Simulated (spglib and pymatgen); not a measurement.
**RbGdS2 in R-3m**

Space group R-3m, hexagonal axes (No. 166); a = b = 4.115 Å, c = 22.973 Å, α = β = 90.00°, γ = 120.00°

```
atom  site  symmetry       x       y       z
----  ----  --------  ------  ------  ------
Rb      3a       -3m  0.0000  0.0000  0.0000
Gd      3b       -3m  0.0000  0.0000  0.5000
S       6c        3m  0.0000  0.0000  0.2313
```

All Rb atoms are moved by 0.15 Å along [100], the rest is kept.

Question: What space group results, and how do the sites split?

Answer: Monoclinic, point group 2 (order 2, from 12), Pearson symbol mS8. (No energy is implied.) Sites in one of the equivalent settings:

Space group C2 (No. 5); a = 7.1280 Å, b = 4.1153 Å, c = 8.0179 Å, α = 90.00°, β = 107.24°, γ = 90.00°

| atom | site | symmetry | x | y | z |
|---|---|---|---|---|---|
| Rb | 2a | 2 | 0.0000 | 0.9636 | 0.0000 |
| Gd | 2b | 2 | 0.0000 | 0.5000 | 0.5000 |
| S | 4c | 1 | 0.2313 | 0.0000 | 0.6939 |

The structure is the DFT-relaxed one (GGA, GGA+U or r2SCAN) of Materials Project entry mp-7045. (spglib and pymatgen; tolerance 0.01 Å.)
